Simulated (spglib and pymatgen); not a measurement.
**ErSi2 in I4₁/amd**

Space group I4₁/amd, origin choice 1 (No. 141); a = 3.8752 Å, b = 3.8752 Å, c = 14.9239 Å, α = 90.00°, β = 90.00°, γ = 90.00°

```
atom  site  symmetry       x       y       z
----  ----  --------  ------  ------  ------
Er      4a      -4m2  0.0000  0.0000  0.0000
Si      8e      2mm.  0.0000  0.0000  0.4190
```

In the conventional cell, repeated periodically, the Er atom at (0.0000, 0.0000, 0.0000) of the first cell is replaced by Sc; no atom relaxes.

### Question
Give the symmetry of the changed crystal and its independent sites.

### Answer
Tetragonal, point group -42m (order 8, from 16), Pearson symbol tP12. (No energy is implied.) Sites in one of the equivalent settings:

Space group P-4m2 (No. 115); a = b = 3.875 Å, c = 14.924 Å, α = β = γ = 90.00°

```
atom  site  symmetry       x       y       z
----  ----  --------  ------  ------  ------
Er      2g      2mm.  0.0000  0.5000  0.2500
Sc      1a      -4m2  0.0000  0.0000  0.0000
Si      2g      2mm.  0.5000  0.0000  0.1690
Si      2e      2mm.  0.0000  0.0000  0.4190
Si      2f      2mm.  0.5000  0.5000  0.0810
Si      2g      2mm.  0.5000  0.0000  0.3310
Er      1c      -4m2  0.5000  0.5000  0.5000
```

Structure: Materials Project mp-1077267, relaxed with DFT. Worked out with spglib and pymatgen to 0.01 Å.
